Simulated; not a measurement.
C2H4 (SMILES [CH]C): geometry of the low-spin state from B3LYP-D3(BJ)/def2-TZVP.
(charge 0, multiplicity 1):
```xyz
6

C      0.759    -0.416     0.041
C     -0.557     0.181    -0.084
H      1.481     0.423     0.102
H     -0.649     0.293     1.030
H     -1.362    -0.494    -0.377
H     -0.684     1.188    -0.500
```

Run with an electronic-structure code (Gaussian basis) for Hartree–Fock, density functionals and correlated methods. Each number belongs to the level named beside it.

Broken-symmetry (BS) and triplet (T) solutions at this geometry:

```tsv
level	E(BS) (hartree)	⟨S²⟩ BS	E(T) (hartree)	⟨S²⟩ T
U-PBE/def2-TZVPP	-78.380063	0.352	-78.360445	2.005
U-PBE0/def2-TZVPP	-78.394097	0.401	-78.376797	2.006
```

### Question
Give the raw gap E(BS) − E(T) and the gap after approximate spin projection, (E_BS − E_T)⟨S²⟩_T/(⟨S²⟩_T − ⟨S²⟩_BS).

### Answer

- U-PBE/def2-TZVPP: raw -12.3, projected -14.9 kcal/mol
- U-PBE0/def2-TZVPP: raw -10.9, projected -13.6 kcal/mol
The rule takes the triplet as the only contaminant. For comparison FIC-MRCISD+Q on SA-CASSCF(2,2)/cc-pVTZ gives -13.9 kcal/mol at this geometry.

The program is a code for electronic structure.
